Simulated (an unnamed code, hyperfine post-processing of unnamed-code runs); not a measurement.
**Fermi-contact shifts in Li2CuP4O12**

How far does Cu shift the 7Li, 31P and 17O resonances of Li2CuP4O12 at 320 K?

Calculated with the unnamed code; DFT, r2SCAN, plane-wave PAW, default files (PAW set soft_2), collinear spin, scalar-relativistic.

## Step 1: The structure

The cell holds 19 atoms: 1 Cu, 4 P, 12 O and 2 Li. Its edges and angles: a = 4.925 Å, b = 7.122 Å, c = 7.585 Å, α = 109.7°, β = 98.1°, γ = 110.2°.

The cell is a computed entry of the Materials Project; it need not be the form that is stable at ambient conditions. The atoms were relaxed beforehand at this level of theory at fixed cell, with all moments parallel.

## Step 2: The ferromagnetic state

With all Cu moments parallel, the spin density at each nucleus is that of the fully magnetised paramagnet.

The input, input.yaml:

```yaml
crystal:
  lattice:
    - [4.925128, 0.0, 0.0]
    - [-2.454797, 6.685332, 0.0]
    - [-1.066125, -3.112831, 6.834366]
  atoms:
    - { symbol: Cu, position: [0.0, 0.0, 0.0], spin: 1.0 }
    - { symbol: P, position: [0.6455850145, 0.191398954, 0.7874372119] }
    - { symbol: P, position: [0.8361727386, 0.4024279443, 0.209676586] }
    - { symbol: P, position: [0.1638272614, 0.5975720557, 0.790323414] }
    - { symbol: P, position: [0.3544149855, 0.808601046, 0.2125627881] }
    - { symbol: O, position: [0.6179036711, 0.857290966, 0.3657645709] }
    - { symbol: O, position: [0.9454649326, 0.3737583696, 0.7901417254] }
    - { symbol: O, position: [0.0545350674, 0.6262416304, 0.2098582746] }
    - { symbol: O, position: [0.7312721433, 0.0082111265, 0.7938250353] }
    - { symbol: O, position: [0.3820963289, 0.142709034, 0.6342354291] }
    - { symbol: O, position: [0.6876095609, 0.4506435787, 0.3648738977] }
    - { symbol: O, position: [0.2687278567, 0.9917888735, 0.2061749647] }
    - { symbol: O, position: [0.4050307512, 0.6999691317, 1.0019211597] }
    - { symbol: O, position: [0.5949692488, 0.3000308683, -0.0019211597] }
    - { symbol: O, position: [0.0021194129, 0.7448425456, 0.7956589776] }
    - { symbol: O, position: [0.3123904391, 0.5493564213, 0.6351261023] }
    - { symbol: O, position: [0.9978805871, 0.2551574544, 0.2043410224] }
    - { symbol: Li, position: [0.6811471892, 0.7326156068, 0.5600441142] }
    - { symbol: Li, position: [0.3188528108, 0.2673843932, 0.4399558858] }
magnetization:
  spin_polarized: true
kpoints:
  mp_grid: { grid: [5, 4, 3] }
scf:
  lower_state_search: "off"
  occupations: { method: fermi_dirac, width: 0.02 }
hamiltonian:
  xc: r2scan
output:
  efg:
    contact_densities: true
    quadrupole_moments_barn: { Cu: -0.22, O: -0.02558, Li: -0.0401 }
  forces: false
  write_density: true
  write_potential: true
  elf: true
  volumetric_format: npy
```

On the command line:

```console
> dft run input.yaml --threads 4 --pin off --max-ram 16384MiB --backend cpu --events-out ev --progress --plain --runs-dir out
```

Numbers of over 12 decimals in the logs are rounded to 6 here.

What it wrote:

```text
[a pick of lines, long numbers rounded; other set-up, energy and force rows are left out]
Functional definition: r2SCAN
Crystal: 19 atoms, lattice volume = 225.029 Å³
Basis set: ecut = 500 eV, 5697 PW (Γ), exchange–correlation on 144×216×240 points (64 copies of the dense FFT grid, shifted against one another)
Symmetry: 2 space group operations
Magnetic group: BNS 2.4 (UNI 4), of the structure as read, at distance tolerance 6.1e-5 Å
k-points: 31 of 60
Functional: x = r2scan, c = r2scan; τ floored in thin density (d = 2e-4 eV/Å³)
SCF iter   1: F=-16875.764736 eV  HF=-16923.785965 eV  |F-HF|=4.80e1  |Δ(HF+E_count)|=         —  Δρ=1.03e-1 (↑5.89e-2 ↓1.03e-1)  dr2=5.72e1  dr2_τ=8.33e-1  dr2_m=2.12e0  M=0.022 μB ∫|m|=0.081 μB  β_m=0.30  ethr=3.10e-3  ⟨swp⟩=7.2  Hψ=22975  notcnv=0  defer=136
preconditioner: auto → Kerker (q_TF=auto, 2.447 Å⁻¹)  [metal: Δε(μ)=0.003 eV  Ē_g=18.393 eV  σ=0.020 eV  W_gap=0.03  n_scr=50 (ndim 8)  ℏωp=25.4 eV  f_vac=0.035  D(μ)=19.24/eV (n_scr^D=236)]
SCF iter   2: F=-16904.515169 eV  HF=-16914.270690 eV  |F-HF|=9.76e0  |Δ(HF+E_count)|=    9.52e0  Δρ=4.03e-2 (↑3.67e-2 ↓4.03e-2)  dr2=1.59e1  dr2_τ=1.37e-1  dr2_m=2.40e-1  M=0.955 μB ∫|m|=0.984 μB  β_m=0.30  ethr=3.10e-3  ⟨swp⟩=3.9  Hψ=10661  notcnv=0  defer=779  κ⁻¹=1.0e0(r=1)
preconditioner: auto → Resta (q_TF=auto, 2.447 Å⁻¹)  ε∞=3.0  [insulator: Δε(μ)=0.051 eV  Ē_g=17.744 eV  σ=0.020 eV  W_gap=0.56  n_scr=50 (ndim 8)  ℏωp=25.4 eV  f_vac=0.038  D(μ)=1.89/eV (n_scr^D=6)  ε∞_Penn≈3.0]
SCF iter   3: F=-16910.241458 eV  HF=-16911.768360 eV  |F-HF|=1.53e0  |Δ(HF+E_count)|=    2.50e0  Δρ=2.08e-2 (↑1.86e-2 ↓2.08e-2)  dr2=3.97e0  dr2_τ=5.80e-2  dr2_m=8.47e-2  M=1.000 μB ∫|m|=1.055 μB  β_m=0.30  ethr=3.10e-3  ⟨swp⟩=3.3  Hψ=9724  notcnv=0  defer=754  κ⁻¹=9.6e-2(r=2)
SCF iter   4: F=-16911.612303 eV  HF=-16911.669063 eV  |F-HF|=5.68e-2  |Δ(HF+E_count)|=   9.93e-2  Δρ=1.60e-2 (↑1.13e-2 ↓1.60e-2)  dr2=1.13e0  dr2_τ=2.11e-2  dr2_m=7.87e-2  M=1.000 μB ∫|m|=1.078 μB  β_m=1.00  ethr=3.10e-3  ⟨swp⟩=3.6  Hψ=8935  notcnv=0  defer=768  κ⁻¹=7.7e-3(r=3)
SCF iter   5: F=-16911.973303 eV  HF=-16911.916664 eV  |F-HF|=5.66e-2  |Δ(HF+E_count)|=   2.48e-1  Δρ=9.16e-3 (↑3.60e-3 ↓9.16e-3)  dr2=2.36e-1  dr2_τ=3.21e-3  dr2_m=2.70e-2  M=1.000 μB ∫|m|=1.129 μB  β_m=1.00  ethr=9.64e-4  ⟨swp⟩=4.3  Hψ=9538  notcnv=0  defer=766  κ⁻¹=5.6e-4(r=4)
SCF iter   6: F=-16911.979132 eV  HF=-16911.947158 eV  |F-HF|=3.20e-2  |Δ(HF+E_count)|=   3.05e-2  Δρ=5.04e-3 (↑4.24e-3 ↓5.04e-3)  dr2=1.57e-1  dr2_τ=9.61e-4  dr2_m=5.14e-4  M=1.000 μB ∫|m|=1.132 μB  β_m=1.00  ethr=2.02e-4  ⟨swp⟩=2.5  Hψ=6120  notcnv=0  defer=799  κ⁻¹=2.9e-4(r=5)
SCF iter   7: F=-16912.011628 eV  HF=-16911.958285 eV  |F-HF|=5.33e-2  |Δ(HF+E_count)|=   1.11e-2  Δρ=2.31e-3 (↑1.03e-3 ↓2.31e-3)  dr2=1.06e-2  dr2_τ=2.36e-4  dr2_m=1.88e-3  M=1.000 μB ∫|m|=1.130 μB  β_m=1.20  ethr=1.34e-4  ⟨swp⟩=3.7  Hψ=7499  notcnv=0  defer=799
SCF iter   8: F=-16912.020481 eV  HF=-16911.996461 eV  |F-HF|=2.40e-2  |Δ(HF+E_count)|=   3.82e-2  Δρ=8.49e-4 (↑8.23e-4 ↓8.49e-4)  dr2=3.01e-3  dr2_τ=4.08e-5  dr2_m=7.15e-4  M=1.000 μB ∫|m|=1.136 μB  β_m=1.20  ethr=9.04e-6  ⟨swp⟩=3.0  Hψ=9810  notcnv=0  defer=796  κ⁻¹=1.0e0(r=1)
SCF iter   9: F=-16912.021362 eV  HF=-16912.003903 eV  |F-HF|=1.75e-2  |Δ(HF+E_count)|=   7.44e-3  Δρ=5.13e-4 (↑5.13e-4 ↓4.86e-4)  dr2=2.05e-3  dr2_τ=1.95e-5  dr2_m=1.91e-5  M=1.000 μB ∫|m|=1.136 μB  β_m=1.20  ethr=2.58e-6  ⟨swp⟩=2.4  Hψ=5436  notcnv=0  defer=796  κ⁻¹=2.6e-2(r=2)
SCF iter  10: F=-16912.022516 eV  HF=-16912.019815 eV  |F-HF|=2.70e-3  |Δ(HF+E_count)|=   1.59e-2  Δρ=2.66e-4 (↑2.66e-4 ↓2.59e-4)  dr2=6.48e-4  dr2_τ=4.80e-6  dr2_m=8.35e-6  M=1.000 μB ∫|m|=1.136 μB  β_m=1.20  ethr=1.75e-6  ⟨swp⟩=2.6  Hψ=8125  notcnv=0  defer=796  κ⁻¹=1.1e-2(r=3)
SCF iter  11: F=-16912.022708 eV  HF=-16912.022326 eV  |F-HF|=3.82e-4  |Δ(HF+E_count)|=   2.51e-3  Δρ=1.16e-4 (↑1.15e-4 ↓1.16e-4)  dr2=6.45e-5  dr2_τ=1.26e-6  dr2_m=1.09e-6  M=1.000 μB ∫|m|=1.136 μB  β_m=1.20  ethr=5.54e-7  ⟨swp⟩=2.9  Hψ=8554  notcnv=0  defer=796  κ⁻¹=1.5e-3(r=4)
SCF iter  12: F=-16912.022619 eV  HF=-16912.022395 eV  |F-HF|=2.25e-4  |Δ(HF+E_count)|=   6.85e-5  Δρ=4.72e-5 (↑4.72e-5 ↓4.43e-5)  dr2=1.03e-5  dr2_τ=2.45e-7  dr2_m=8.05e-8  M=1.000 μB ∫|m|=1.136 μB  β_m=1.20  ethr=5.51e-8  ⟨swp⟩=2.3  Hψ=8024  notcnv=0  defer=796  κ⁻¹=3.6e-4(r=5)
SCF iter  13: F=-16912.022632 eV  HF=-16912.022567 eV  |F-HF|=6.47e-5  |Δ(HF+E_count)|=   1.73e-4  Δρ=2.90e-5 (↑2.28e-5 ↓2.90e-5)  dr2=3.41e-6  dr2_τ=5.74e-8  dr2_m=3.77e-7  M=1.000 μB ∫|m|=1.136 μB  β_m=1.20  ethr=8.79e-9  ⟨swp⟩=2.8  Hψ=7901  notcnv=0  defer=796  κ⁻¹=1.4e-4(r=6)
SCF iter  14: F=-16912.022636 eV  HF=-16912.022626 eV  |F-HF|=1.02e-5  |Δ(HF+E_count)|=   5.88e-5  Δρ=1.60e-5 (↑1.28e-5 ↓1.60e-5)  dr2=1.35e-6  dr2_τ=1.11e-8  dr2_m=5.30e-8  M=1.000 μB ∫|m|=1.136 μB  β_m=1.20  ethr=2.92e-9  ⟨swp⟩=2.6  Hψ=8264  notcnv=0  defer=796  κ⁻¹=1.2e-5(r=7)
SCF iter  15: F=-16912.022637 eV  HF=-16912.022636 eV  |F-HF|=1.09e-6  |Δ(HF+E_count)|=   9.87e-6  Δρ=6.37e-6 (↑6.37e-6 ↓6.07e-6)  dr2=2.48e-7  dr2_τ=2.21e-9  dr2_m=7.98e-9  M=1.000 μB ∫|m|=1.136 μB  β_m=1.20  ethr=1.15e-9  ⟨swp⟩=2.8  Hψ=7829  notcnv=0  defer=796  κ⁻¹=5.0e-6(r=8)
[...]
atom   1  Cu V_zz =   -11.868721   η = 0.0594   by run symmetry: allowed   C_q = +63.1366 MHz
            electrostatic potential = -3750.372854 V   contact ρ = 147407.164428 e/Å³   contact ρ_s (e/Å³): all electrons -1.725119, valence +0.753664
  atom   2  P  V_zz =    -8.568482   η = 0.4897   by run symmetry: allowed
            electrostatic potential = -1486.621930 V   contact ρ = 15982.115243 e/Å³   contact ρ_s (e/Å³): all electrons +0.019368, valence +0.018397
  atom   3  P  V_zz =    -7.640232   η = 0.5409   by run symmetry: allowed
            electrostatic potential = -1486.419691 V   contact ρ = 15981.885088 e/Å³   contact ρ_s (e/Å³): all electrons +0.063943, valence +0.060565
  atom   4  P  V_zz =    -7.640232   η = 0.5409   by run symmetry: allowed
            electrostatic potential = -1486.419691 V   contact ρ = 15981.885088 e/Å³   contact ρ_s (e/Å³): all electrons +0.063943, valence +0.060565
  atom   5  P  V_zz =    -8.568482   η = 0.4897   by run symmetry: allowed
            electrostatic potential = -1486.621930 V   contact ρ = 15982.115243 e/Å³   contact ρ_s (e/Å³): all electrons +0.019368, valence +0.018397
  atom   6  O  V_zz =    +8.049873   η = 0.0923   by run symmetry: allowed   C_q = -4.9790 MHz
            electrostatic potential = -620.246532 V   contact ρ = 2152.339828 e/Å³   contact ρ_s (e/Å³): all electrons +0.020567, valence +0.043650
  atom   7  O  V_zz =   +15.515466   η = 0.0154   by run symmetry: allowed   C_q = -9.5967 MHz
            electrostatic potential = -617.973729 V   contact ρ = 2148.196274 e/Å³   contact ρ_s (e/Å³): all electrons -0.002717, valence +0.000754
  atom   8  O  V_zz =   +15.515466   η = 0.0154   by run symmetry: allowed   C_q = -9.5967 MHz
            electrostatic potential = -617.973729 V   contact ρ = 2148.196274 e/Å³   contact ρ_s (e/Å³): all electrons -0.002717, valence +0.000754
  atom   9  O  V_zz =   +10.176609   η = 0.4185   by run symmetry: allowed   C_q = -6.2945 MHz
            electrostatic potential = -619.272827 V   contact ρ = 2150.893175 e/Å³   contact ρ_s (e/Å³): all electrons +0.557630, valence +0.653155
  atom  10  O  V_zz =    +8.049873   η = 0.0923   by run symmetry: allowed   C_q = -4.9790 MHz
            electrostatic potential = -620.246532 V   contact ρ = 2152.339828 e/Å³   contact ρ_s (e/Å³): all electrons +0.020567, valence +0.043650
  atom  11  O  V_zz =    +8.974233   η = 0.1179   by run symmetry: allowed   C_q = -5.5508 MHz
            electrostatic potential = -619.943866 V   contact ρ = 2151.532037 e/Å³   contact ρ_s (e/Å³): all electrons +0.018346, valence +0.034923
  atom  12  O  V_zz =   +10.176609   η = 0.4185   by run symmetry: allowed   C_q = -6.2945 MHz
            electrostatic potential = -619.272827 V   contact ρ = 2150.893175 e/Å³   contact ρ_s (e/Å³): all electrons +0.557630, valence +0.653155
  atom  13  O  V_zz =   +12.833675   η = 0.5608   by run symmetry: allowed   C_q = -7.9379 MHz
            electrostatic potential = -617.982473 V   contact ρ = 2150.596314 e/Å³   contact ρ_s (e/Å³): all electrons -0.020264, valence -0.022529
  atom  14  O  V_zz =   +12.833675   η = 0.5608   by run symmetry: allowed   C_q = -7.9379 MHz
            electrostatic potential = -617.982473 V   contact ρ = 2150.596314 e/Å³   contact ρ_s (e/Å³): all electrons -0.020264, valence -0.022529
  atom  15  O  V_zz =   +10.150090   η = 0.3276   by run symmetry: allowed   C_q = -6.2781 MHz
            electrostatic potential = -619.167928 V   contact ρ = 2151.008959 e/Å³   contact ρ_s (e/Å³): all electrons +0.661124, valence +0.743356
  atom  16  O  V_zz =    +8.974233   η = 0.1179   by run symmetry: allowed   C_q = -5.5508 MHz
            electrostatic potential = -619.943866 V   contact ρ = 2151.532037 e/Å³   contact ρ_s (e/Å³): all electrons +0.018346, valence +0.034923
  atom  17  O  V_zz =   +10.150090   η = 0.3276   by run symmetry: allowed   C_q = -6.2781 MHz
            electrostatic potential = -619.167928 V   contact ρ = 2151.008959 e/Å³   contact ρ_s (e/Å³): all electrons +0.661124, valence +0.743356
  atom  18  Li V_zz =    +0.145426   η = 0.0972   by run symmetry: allowed   C_q = -0.1410 MHz
            electrostatic potential = -168.735100 V   contact ρ = 93.959866 e/Å³   contact ρ_s (e/Å³): all electrons -0.001036, valence -0.001006
  atom  19  Li V_zz =    +0.145426   η = 0.0972   by run symmetry: allowed   C_q = -0.1410 MHz
            electrostatic potential = -168.735100 V   contact ρ = 93.959866 e/Å³   contact ρ_s (e/Å³): all electrons -0.001036, valence -0.001006
--- Band table (eV; the first three rows and the last of 62) ---
  k-point 0 ↑: bands = ["-113.0066", "-69.2930", "-69.2213", "-67.8820", "-40.3767", "-40.3704", "-20.0346", "-19.0922", "-19.0007", "-17.5269", "-17.3533", "-16.6372", "-16.6274", "-16.4787", "-15.8571", "-15.8028", "-15.6980", "-15.6569", "-8.4271", "-7.6344", "-6.5218", "-5.2218", "-4.5359", "-3.4235", "-3.2613", "-2.8626", "-2.8528", "-2.1782", "-1.9646", "-1.6147", "-1.5632", "-1.4787", "-1.4379", "-0.6540", "-0 [...]
  k-point 1 ↑: bands = ["-113.0066", "-69.2930", "-69.2213", "-67.8820", "-40.3767", "-40.3704", "-20.0202", "-19.1099", "-19.0237", "-17.5272", "-17.2772", "-16.6698", "-16.6083", "-16.5153", "-15.8354", "-15.8159", "-15.6954", "-15.6690", "-8.4058", "-7.6348", "-6.5835", "-5.1781", "-4.5265", "-3.4587", "-3.2601", "-2.8989", "-2.8851", "-2.1847", "-1.9141", "-1.7132", "-1.4941", "-1.4081", "-1.1701", "-0.8125", "-0 [...]
  k-point 2 ↑: bands = ["-113.0066", "-69.2930", "-69.2213", "-67.8820", "-40.3766", "-40.3704", "-20.0127", "-19.1184", "-19.0114", "-17.5208", "-17.3975", "-16.6874", "-16.5382", "-16.4385", "-15.8485", "-15.8091", "-15.7008", "-15.6670", "-8.4486", "-7.7115", "-6.5350", "-5.2320", "-4.3371", "-3.4229", "-3.2808", "-3.0255", "-2.8242", "-2.1931", "-1.8550", "-1.6929", "-1.5105", "-1.4702", "-1.2512", "-0.6790", "-0 [...]
  k-point 30 ↓: bands = ["-111.6384", "-67.5177", "-67.5041", "-67.4531", "-40.3767", "-40.3704", "-19.9674", "-19.1139", "-18.9765", "-17.5211", "-17.2585", "-16.6072", "-16.4945", "-16.3731", "-15.8639", "-15.8302", "-15.6580", "-15.6264", "-8.4234", "-7.6605", "-6.5214", "-5.2388", "-4.2168", "-3.2265", "-3.0060", "-2.9331", "-2.8413", "-2.3593", "-1.7392", "-1.5268", "-1.4093", "-1.2771", "-0.9132", "-0.7142", "- [...]
[key lines of the parts left out:]
SCF converged after 16 iterations
Magnetization: 1.0000 μB (59.0000 up, 58.0000 down)
Free energy (F): -16912.022637 eV
Fermi energy:    4.250576 eV
```

It took 34 s on 4 threads of Intel Xeon 6975P-C (Granite Rapids), shared host; peak memory 1.9 GiB.

The cell holds 1.00 μB on 1 Cu, so S = 0.50. The contact field is B = (2μ₀/3) μB ρ_s, 7.769 T for 1 e/Å³, and A_iso = γB/(2πS) sums over all ions. The valence part leaves out the polarisation of the shells that the files keep in the core (H has none; for Li and Na most or all inner electrons count as valence):

| site | atom | atoms in cell | links to Cu | field (T) | valence part (T) | A_iso (MHz) |
| --- | --- | --- | --- | --- | --- | --- |
| Li | 18 | 2 | 1 Cu through links of 96 to 100° (2) | -0.00805 | -0.00782 | -0.266 |
| P(1) | 2 | 2 | 1 Cu through links of 130° (1) | 0.150 | 0.143 | 5.19 |
| P(2) | 3 | 2 | 1 Cu through links of 135° (1) | 0.497 | 0.471 | 17.1 |
| O(1) | 6 | 2 | no Cu within 3.2 Å | 0.160 | 0.339 | -1.85 |
| O(2) | 7 | 2 | no Cu within 3.2 Å | -0.0211 | 0.00586 | 0.244 |
| O(3) | 9 | 2 | bonded to 1 Cu at 1.93 Å | 4.33 | 5.07 | -50.0 |
| O(4) | 11 | 2 | no Cu within 3.2 Å | 0.143 | 0.271 | -1.65 |
| O(5) | 13 | 2 | nearest Cu at 2.98 Å | -0.157 | -0.175 | 1.82 |
| O(6) | 15 | 2 | bonded to 1 Cu at 1.96 Å | 5.14 | 5.78 | -59.3 |

Spin density in the bc plane at fractional x = 0.312, with atoms of P and O and Li within 0.2 Å of it.

Ten even steps from '0' (-0.24 × 1e-2 e/Å³) to '9' (7.43 × 1e-2 e/Å³), each cell a mean:
```
00000000000000000000
00000000000000000000
00000000000000000000
00000000000000000000
00000000000000000000
00000000000000000000
00000000000010000000
01021000001110000000
00010000000000000000
00000000000000000000
00000000000000000000
00000000000000000000
00000000000000000000
10000000000000000001
31000000000000000012
91000000000000000126
62000000000000000003
51000000000000000003
10000000000000000001
00000000000000000000
00000000000000000000
```
Columns run along b (7.1 Å), rows up along c (7.6 Å). Atoms in or near the plane, at fractional coordinates: P at (0.81, 0.21), O at (0.99, 0.21), O at (0.55, 0.64), Li at (0.27, 0.44).

No flip was run. Θ = 0 is used.

## Step 3: Other levels of theory

Spin transfer to the ligands hangs on how far the functional delocalises the open shell, so other levels show how much the fields depend on it.

Contact fields (T) with all moments parallel; times on 4 threads of Intel Xeon 6975P-C (Granite Rapids), shared host. Each level takes the cutoff that its files ask for.

```
              level  moment (μB)  time        Li   P(1)   P(2)    O(1)      O(2)  O(3)
             r2SCAN         1.00  34 s  -0.00805  0.150  0.497   0.160   -0.0211  4.33
  PBEsol +U Cu 4 eV         1.00  20 s  -0.00293  0.143  0.454   0.111   -0.0143  3.79
PBEsol +U Cu 7.5 eV         1.00  20 s  -0.00245  0.181  0.451  0.0994  -0.00680  3.59
```

## Step 4: Shifts at temperature

The shift is δ = B · g μB (S + 1) / (3 k_B (T − Θ)) with g = 2; at 320 K and Θ = 0 K one tesla gives 2099 ppm. The anisotropy is a sum over point dipoles on the Cu ions, scaled alike; on atoms bound to Cu, spin in their own p shell adds an anisotropy that this leaves out.

```
site  nucleus  δ_iso (ppm)  reduced anisotropy (ppm)  asymmetry
  Li      7Li          -17                       140       0.05
P(1)      31P          316                        88       0.86
P(2)      31P         1040                        82       0.89
O(1)      17O          335                        67       0.35
O(2)      17O          -44                        84       0.04
O(3)      17O         9090                       519       0.12
O(4)      17O          299                        74       0.43
O(5)      17O         -330                      -134       0.63
O(6)      17O        10800                       502       0.09
```

The reduced anisotropy is δ_zz − δ_iso, with zz the principal value farthest from δ_iso. The Weiss constant adds its own doubt: exchange couplings from semilocal functionals can miss even their sign, and a Θ lower by 100 K would lower every shift by 24 %.

## Step 5: Results

```json
{
  "spin of Cu": "0.50",
  "7Li contact shift at 320 K, Θ = 0 K": "-17 ppm",
  "31P contact shift at 320 K, Θ = 0 K": "316, 1040 ppm",
  "17O contact shift at 320 K, Θ = 0 K": "335, -44, 9090, 299, -330, 10800 ppm"
}
```

At 320 K the Cu moments shift 7Li on Li by -17 ppm, 31P on P(1) by 316 ppm, 31P on P(2) by 1040 ppm, 17O on O(1) by 335 ppm, 17O on O(2) by -44 ppm and 17O on O(3) by 9090 ppm, scaled with a pure Curie law. No Weiss constant was computed, so the shifts are given for a pure Curie law; each 30 K of Θ would move them by about 9 %. Over the levels shown that keep the moment, the field at Li runs from -0.00805 T (r2SCAN) to -0.00245 T (PBEsol +U Cu 7.5 eV). 1 further run of this session (trial settings, or flips that did not finish) is not shown. The shift of Li is negative: the spin density at the nucleus is opposite to the Cu moments, the mark of spin polarisation outweighing delocalisation. All this holds only well above the ordering temperature and the strongest exchange, neither of which is computed. The orbital (chemical) shift and the pseudocontact shift from g anisotropy are not included. g = 2 is used; Cu²⁺ has g near 2.2, which would raise the shifts by about a tenth. For anions bound to the magnetic ion the point-dipole anisotropy lacks the spin in their own p orbitals, and their lines are broad and relax fast. On O(1), O(2) and O(4) total and valence fields differ by over a quarter of the total (by up to 1.3 times the total); that core part hangs on the functional and on the program's treatment of the cores, and where it exceeds the total neither size nor sign of the shift is settled. The dipole sum is for a spherical crystallite; bulk susceptibility, which broadens real lines, and quadrupolar couplings are left out.

[Logs are printed without paths, hosts, clocks, repeated set-up lines and the standing remarks that a program may print on its own settings, such as how far it seeks lower states.]

[Hosts, paths, dates, database ids (printed as entryN), source tags and the programs' standing remarks are cut or masked in the printed files.]
